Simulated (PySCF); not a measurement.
Gas-phase reaction: SiHCl₃ + 3 SiHCl₂ ⇌ SiH₄ + 3 SiCl₃

Computed with PySCF and rigid-rotor harmonic-oscillator thermochemistry at 1 bar. † marks an energy on the PBE0/def2-TZVP geometry and frequencies; other levels use their own. MP2 freezes the core. Open shells (unrestricted): SiHCl₂ (multiplicity 2), SiCl₃ (multiplicity 2); the rest are closed-shell singlets. SiHCl₂: computed as isolated molecules; such fragments, hydroxides, amides, oligomers or adducts are transient or little studied in the gas. MP2 isn't extrapolated to the basis-set limit.

| level | ΔH°(298 K), kJ |
|---|---|
| BLYP/def2-TZVP† | (withheld) |
| MP2/def2-SVP† | -4 |
| MP2/def2-TZVPP† | -1 |
| PBE/def2-TZVP† | (withheld) |
| PBE0/def2-QZVP† | 0 |
| PBE0/def2-SVP† | (withheld) |
| PBE0/def2-TZVP | -2 |
| LDA/def2-TZVP† | (withheld) |
| ωB97M-V/def2-TZVP† | -2 |
| ωB97X-V/def2-TZVP† | 1 |

Question: Some entries are withheld; supply them.

Answer: 
- BLYP/def2-TZVP†, ΔH°(298 K), kJ: -9
- PBE/def2-TZVP†, ΔH°(298 K), kJ: -9
- PBE0/def2-SVP†, ΔH°(298 K), kJ: -7
- LDA/def2-TZVP†, ΔH°(298 K), kJ: -11
